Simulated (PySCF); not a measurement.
Gas-phase reaction: SnH₂F₂ + H₂ ⇌ SnH₄ + 2 F

Energies from PySCF (xtb for GFN2), thermal terms from the rigid-rotor harmonic-oscillator model, ideal gas at 1 bar. † marks an energy on the PBE0/def2-TZVP geometry and frequencies; other levels use their own. MP2 freezes the core. Open shells (unrestricted): F (multiplicity 2); the rest are closed-shell singlets. GFN2 has no spin-polarisation term. Spin-orbit splitting is ignored; it lowers the true energy and changes the entropy of F. B3LYP is the form with VWN-RPA correlation. Sn: scalar-relativistic def2 core potential, no spin-orbit coupling. SnH₂F₂: computed as isolated molecules; such fragments, hydroxides, amides, oligomers or adducts are transient or little studied in the gas. MP2 isn't extrapolated to the basis-set limit.

```
level               ΔH°(298 K), kJ
------------------  --------------
B3LYP/def2-TZVP†                 ?
GFN2-xTB                         ?
HF/def2-TZVP†                    ?
MP2/def2-TZVPP†                819
PBE0/def2-QZVP†                766
PBE0/def2-SVP†                 722
r2SCAN/def2-TZVP†              788
ωB97X-V/def2-TZVP†               ?
```

### Question
Complete the blanks.

### Answer

- B3LYP/def2-TZVP†, ΔH°(298 K), kJ: 773
- GFN2-xTB, ΔH°(298 K), kJ: 663
- HF/def2-TZVP†, ΔH°(298 K), kJ: 515
- ωB97X-V/def2-TZVP†, ΔH°(298 K), kJ: 780
